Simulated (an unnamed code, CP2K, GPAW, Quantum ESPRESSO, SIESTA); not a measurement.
## Al₅CuMo₂ (P1, 8 atoms in the cell) computed with different codes at matched settings

Self-consistent single point.

```yaml
crystal:
  lattice:
    - [3.76951, 0.00000, 0.00000]
    - [0.00000, 3.76951, 0.00000]
    - [0.00000, 0.00000, 8.26475]
  atoms:
    - { symbol: Al, position: [0.99873, 0.49278, 0.26352] }
    - { symbol: Al, position: [0.99898, 0.50284, 0.73867] }
    - { symbol: Al, position: [0.49827, 0.99795, 0.26374] }
    - { symbol: Al, position: [0.49575, 0.00165, 0.73419] }
    - { symbol: Al, position: [0.49886, 0.48993, 0.99849] }
    - { symbol: Cu, position: [0.00396, 0.00420, 0.50076] }
    - { symbol: Mo, position: [0.00121, 0.00202, 0.99855] }
    - { symbol: Mo, position: [0.50424, 0.50864, 0.50208] }
```

Shared settings, as the unnamed code writes them: kpoints.mp_grid.grid = 5 5 3; scf.occupations.method = fermi_dirac; scf.occupations.width = 0.0073 Ry. Potentials and cutoffs stand in the table.

| code | model | pressure (GPa) | largest force (eV/Å) | cutoff |
|---|---|---|---|---|
| CP2K | LDA (Pade form), GPW, DZVP-MOLOPT-SR-GTH basis, GTH-PADE potentials (GTH_POTENTIALS) | -7.24 | 0.489 | grid 600 Ry |
| SIESTA | LDA PW92, numerical atomic orbitals TZP, PseudoDojo LDA standard norm-conserving potentials (rewritten from UPF to PSML) | -7.42 | 0.483 | grid 300 Ry |
| GPAW | LDA (Perdew-Wang 92), GPAW PAW datasets LDA (gpaw-data 1.0.1) | -6.00 | 0.489 | 800 eV |
| unnamed code | LDA (PW92), PAW files made with PBE | -6.28 | 0.489 | 30.9 Ry |
| Quantum ESPRESSO | LDA (PZ), GBRV 1.5 ultrasoft (LDA) pseudopotentials | -6.45 | 0.491 | 50 Ry |

Size of the force on each atom (eV/Å): Sizes of forces hide their directions.

| code | Al1 | Al2 | Al3 | Al4 | Al5 | Cu6 | Mo7 | Mo8 |
|---|---|---|---|---|---|---|---|---|
| CP2K | 0.191 | 0.033 | 0.068 | 0.244 | 0.332 | 0.066 | 0.340 | 0.489 |
| SIESTA | 0.214 | 0.123 | 0.063 | 0.183 | 0.351 | 0.065 | 0.342 | 0.483 |
| GPAW | 0.197 | 0.063 | 0.056 | 0.225 | 0.343 | 0.062 | 0.343 | 0.489 |
| unnamed code | 0.197 | 0.077 | 0.050 | 0.213 | 0.342 | 0.062 | 0.342 | 0.489 |
| Quantum ESPRESSO | 0.196 | 0.063 | 0.054 | 0.225 | 0.345 | 0.063 | 0.345 | 0.491 |

On the unnamed code's run: spin polarisation is off.

The spread over the programs that give each value: pressure within 1.42 GPa; largest force within 0.008 eV/Å.

CP2K and SIESTA use small atom-centred bases, whose incompleteness enters pressures, forces and empty levels differently from a plane-wave cutoff. The unnamed code's pressure is given at a fixed set of plane waves, as the other plane-wave codes print theirs. The same LDA comes in different parametrisations, which differ slightly. In the pressure, SIESTA (by 1.13) lies more than 1 GPa from the median of the plane-wave programs.

The shared mesh is coarse (it stands for a supercell whose shortest vector is 19 Å), so the values are not converged in it.

The starting cell comes from a database of computed structures (which also holds hypothetical and non-ambient phases and stackings), without a prior relaxation at this level. Its atoms were displaced at random from the sites of space group no. 123.

Keys are those of the unnamed code.
